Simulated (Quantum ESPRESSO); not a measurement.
**Worked example: self-consistent single point of SnO₂ (Pnnm, 6 atoms in the cell) in Quantum ESPRESSO**

Method of the run: PBEsol, GBRV 1.5 ultrasoft (PBESOL) pseudopotentials (plane waves; Quantum ESPRESSO).

The input file:

```fortran
&control
   calculation = 'scf',
   prefix = 'scf',
   outdir = './work',
   pseudo_dir = './',
   tprnfor = .true.,
   tstress = .true.,
/
&system
   ibrav = 0,
   nat = 6,
   ntyp = 2,
   ecutwfc = 40,
   ecutrho = 200,
   occupations = 'fixed',
   nbnd = 30,
/
&electrons
   conv_thr = 1.0d-10,
/
ATOMIC_SPECIES
Sn   118.7100  sn_pbesol_v1.4.uspp.F.UPF
O     15.9990  o_pbesol_v1.2.uspp.F.UPF
ATOMIC_POSITIONS crystal
Sn    0.50000000    0.50000000    0.50000000
Sn    0.00000000    0.00000000    0.00000000
O     0.29185000    0.32104000    0.00000000
O     0.70815000    0.67896000    0.00000000
O     0.79185000    0.17896000    0.50000000
O     0.20815000    0.82104000    0.50000000
K_POINTS automatic
5 5 7  0 0 0
CELL_PARAMETERS angstrom
   4.79135200     0.00000000     0.00000000
   0.00000000     4.86998700     0.00000000
   0.00000000     0.00000000     3.24316900
```

Output, abridged:

```
     Message from routine setup:
     using ibrav=0 with symmetry is DISCOURAGED, use correct ibrav instead
     G-vector sticks info
     --------------------
     sticks:   dense  smooth     PW     G-vecs:    dense   smooth      PW
     Sum        1329    1057    319                24387    17429    2859

     bravais-lattice index     =            0
     lattice parameter (alat)  =       9.0543  a.u.
     unit-cell volume          =     510.6838 (a.u.)^3
     number of atoms/cell      =            6
     number of atomic types    =            2
     number of electrons       =        52.00
     number of Kohn-Sham states=           30
     kinetic-energy cutoff     =      40.0000  Ry
     charge density cutoff     =     200.0000  Ry
     scf convergence threshold =      1.0E-10
     mixing beta               =       0.7000
     number of iterations used =            8  plain     mixing
     Exchange-correlation= SLA  PW   PSX  PSC
                           (   1   4  10   8   0   0   0)

     crystal axes: (cart. coord. in units of alat)
               a(1) = (   1.000000   0.000000   0.000000 )
               a(2) = (   0.000000   1.016412   0.000000 )
               a(3) = (   0.000000   0.000000   0.676880 )

     reciprocal axes: (cart. coord. in units 2 pi/alat)
               b(1) = (  1.000000  0.000000  0.000000 )
               b(2) = (  0.000000  0.983853  0.000000 )
               b(3) = (  0.000000  0.000000  1.477367 )

     ./sn_pbesol_v1.4.uspp.F.UPF
     Pseudo is Ultrasoft + core correction, Zval = 14.0
     Using radial grid of  891 points,  6 beta functions with:
     Q(r) pseudized with  8 coefficients,  rinner =    1.350   1.350   1.350
                                                       1.350   1.350

     ./o_pbesol_v1.2.uspp.F.UPF
     Pseudo is Ultrasoft + core correction, Zval =  6.0
     Using radial grid of  737 points,  5 beta functions with:
     Q(r) pseudized with  8 coefficients,  rinner =    0.900   0.900   0.900
                                                       0.900   0.900

     atomic species   valence    mass     pseudopotential
     Sn               14.00   118.71000     Sn( 1.00)
     O                 6.00    15.99900     O ( 1.00)

      8 Sym. Ops., with inversion, found ( 4 have fractional translation)

   Cartesian axes

     site n.     atom                  positions (alat units)
         1        Sn     tau(   1) = (   0.5000000   0.5082059   0.3384399  )
         2        Sn     tau(   2) = (   0.0000000   0.0000000   0.0000000  )
         3        O      tau(   3) = (   0.2918500   0.3263089   0.0000000  )
         4        O      tau(   4) = (   0.7081500   0.6901030   0.0000000  )
         5        O      tau(   5) = (   0.7918500   0.1818971   0.3384399  )
         6        O      tau(   6) = (   0.2081500   0.8345148   0.3384399  )

     number of k points=    36
                       cart. coord. in units 2pi/alat
        k(    1) = (   0.0000000   0.0000000   0.0000000), wk =   0.0114286
        k(    2) = (   0.0000000   0.0000000   0.2110525), wk =   0.0228571
        k(    3) = (   0.0000000   0.0000000   0.4221050), wk =   0.0228571
   [... 33 lines left out ...]

     Dense  grid:    24387 G-vectors     FFT dimensions: (  48,  48,  30)

     Smooth grid:    17429 G-vectors     FFT dimensions: (  40,  40,  30)

     Initial potential from superposition of free atoms

     starting charge      49.9999, renormalised to      52.0000

     Self-consistent Calculation

     iteration #  1     ecut=    40.00 Ry     beta= 0.70
     Davidson diagonalization with overlap
     ethr =  1.00E-02,  avg # of iterations =  2.4

     total energy              =    -446.18003921 Ry
     estimated scf accuracy    <       1.60324838 Ry

     iteration #  2     ecut=    40.00 Ry     beta= 0.70
     Davidson diagonalization with overlap
     ethr =  3.08E-03,  avg # of iterations =  2.6

     total energy              =    -446.64160276 Ry
     estimated scf accuracy    <       1.26560893 Ry

     iteration #  3     ecut=    40.00 Ry     beta= 0.70
     Davidson diagonalization with overlap
     ethr =  2.43E-03,  avg # of iterations =  2.0

     total energy              =    -446.89330772 Ry
     estimated scf accuracy    <       0.01302067 Ry

   [... 5 blocks of this kind left out ...]

     iteration #  9     ecut=    40.00 Ry     beta= 0.70
     Davidson diagonalization with overlap
     ethr =  9.20E-11,  avg # of iterations =  2.0

     total energy              =    -446.89734205 Ry
     estimated scf accuracy    <          9.5E-09 Ry

     iteration # 10     ecut=    40.00 Ry     beta= 0.70
     Davidson diagonalization with overlap
     ethr =  1.83E-11,  avg # of iterations =  2.0

     End of self-consistent calculation

          k = 0.0000 0.0000 0.0000 (  2161 PWs)   bands (ev):

   -12.3746 -11.7346 -11.5355 -11.5112 -11.5078 -11.4354 -11.4111 -11.3406
   -11.3099 -11.3063  -9.9660  -8.2282  -8.1911  -6.7168   0.5768   4.4496
     4.7950   4.8777   5.6591   6.5802   6.6221   7.3206   7.3564   7.8925
     7.8986   8.4994   9.2126  14.1172  14.4379  14.5938

          k = 0.0000 0.0000 0.2111 (  2179 PWs)   bands (ev):

   -12.2914 -11.6576 -11.6555 -11.6487 -11.5045 -11.4466 -11.4046 -11.3412
   -11.3309 -11.3273  -9.8517  -7.9680  -7.9359  -6.8499   0.5757   4.6137
     4.6401   5.0279   5.3491   5.7930   6.3950   6.6383   6.6972   7.8957
     7.9255   8.4104  10.4147  14.4769  15.2382  15.3872

   [... 34 blocks of this kind left out ...]

     highest occupied, lowest unoccupied level (ev):     8.4994    9.2126

!    total energy              =    -446.89734205 Ry
     estimated scf accuracy    <          9.6E-11 Ry

     The total energy is the sum of the following terms:
     one-electron contribution =    -139.02828211 Ry
     hartree contribution      =     108.48389664 Ry
     xc contribution           =    -114.30340544 Ry
     ewald contribution        =    -302.04955115 Ry

     convergence has been achieved in  10 iterations

     Forces acting on atoms (cartesian axes, Ry/au):

     atom    1 type  1   force =     0.00000000    0.00000000    0.00000000
     atom    2 type  1   force =     0.00000000    0.00000000    0.00000000
     atom    3 type  2   force =     0.00461606   -0.00025497   -0.00000000
     atom    4 type  2   force =    -0.00461606    0.00025497   -0.00000000
     atom    5 type  2   force =     0.00461606    0.00025497   -0.00000000
     atom    6 type  2   force =    -0.00461606   -0.00025497   -0.00000000

     Total force =     0.009246     Total SCF correction =     0.000003

          total   stress  (Ry/bohr**3)                   (kbar)     P=      -63.53
  -0.00039567   0.00000000   0.00000000          -58.20        0.00        0.00
   0.00000000  -0.00041128   0.00000000            0.00      -60.50        0.00
   0.00000000   0.00000000  -0.00048861            0.00        0.00      -71.88

   JOB DONE.
```

The run converged in 10 iterations.

The starting cell comes from a database of computed structures (which also holds hypothetical and non-ambient phases and stackings), without a prior relaxation at this level. Its lattice was rescaled by a random factor within 2.5 % of one. With a pressure of about -6 GPa the cell is away from its equilibrium volume at this level.

Cost on one core of a shared machine: roughly 40 s.
